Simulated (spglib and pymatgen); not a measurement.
**RbCd$_{13}$ in Fm-3c**

```cif
data_Cd104Rb8
_chemical_formula_sum 'Rb8 Cd104'
_space_group_name_H-M_alt 'Fm-3c'
_space_group_IT_number 226
_space_group_name_Hall '-F 4a 2 3'
_cell_length_a 13.90015
_cell_length_b 13.90015
_cell_length_c 13.90015
_cell_angle_alpha 90.000
_cell_angle_beta 90.000
_cell_angle_gamma 90.000
loop_
_atom_site_label
_atom_site_type_symbol
_atom_site_symmetry_multiplicity
_atom_site_Wyckoff_symbol
_atom_site_fract_x
_atom_site_fract_y
_atom_site_fract_z
_atom_site_occupancy
Rb1 Rb 8 a 0.25000 0.25000 0.25000 1
Cd1 Cd 96 i 0.00000 0.12098 0.18019 1
Cd2 Cd 8 b 0.00000 0.00000 0.00000 1
```

Q: Do the factor-group analysis of the Γ-point phonons.

A: Point group m-3m, 28 atoms in the primitive cell, 84 modes. Γ = 2A1g + 2A2g + 4Eg + 5T1g + 4T2g + A1u + A2u + 2Eu + 7T1u + 6T2u. Acoustic: T1u. IR active: 6T1u. Raman active: 2A1g + 4Eg + 4T2g. Silent: 2A2g + 5T1g + A1u + A2u + 2Eu + 6T2u. (Labels as in phonopy's character tables, standard setting.)

Structure: Materials Project mp-1040, relaxed with DFT. By spglib and pymatgen, symprec 0.01 Å.
